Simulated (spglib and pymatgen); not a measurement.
An unreduced description of a crystal follows.

```cif
data_C2Dy2Fe4Si2
_chemical_formula_sum 'C2 Dy2 Fe4 Si2'
_space_group_name_H-M_alt 'P 1'
_space_group_IT_number 1
_cell_length_a 8.71973
_cell_length_b 8.71973
_cell_length_c 5.53104
_cell_angle_alpha 119.245
_cell_angle_beta 129.369
_cell_angle_gamma 24.833
loop_
_space_group_symop_operation_xyz
  'x, y, z'
loop_
_atom_site_label
_atom_site_type_symbol
_atom_site_fract_x
_atom_site_fract_y
_atom_site_fract_z
_atom_site_occupancy
C1 C 0.95232 0.80544 0.22284 1
C2 C 0.45232 0.80544 0.72284 1
Dy1 Dy 0.65229 0.35547 0.37278 1
Dy2 Dy 0.25235 0.25541 0.07290 1
Fe1 Fe 0.55585 0.63951 0.99230 1
Fe2 Fe 0.18065 0.63951 0.61710 1
Fe3 Fe 0.34879 0.97137 0.45338 1
Fe4 Fe 0.72399 0.97137 0.82858 1
Si1 Si 0.93245 0.07531 0.93310 1
Si2 Si 0.97219 0.53557 0.51258 1
```

Determine the space group and list the independent atoms.

Orthorhombic, point group mmm, Pearson symbol oS20; the primitive cell holds 10 atoms. Sites, in one of the equivalent choices of origin:

Space group Cmcm (No. 63); a = 3.7498 Å, b = 10.4072 Å, c = 6.7410 Å, α = β = γ = 90.00°

```
atom  site  symmetry       x       y       z
----  ----  --------  ------  ------  ------
Dy      4c       m2m  0.0000  0.0500  0.2500
Fe      8f       m..  0.0000  0.3341  0.0624
Si      4c       m2m  0.0000  0.2301  0.7500
C       4b     2/m..  0.0000  0.5000  0.0000
```

Structure: Materials Project mp-568668, relaxed with DFT. Worked out with spglib and pymatgen to 0.01 Å.
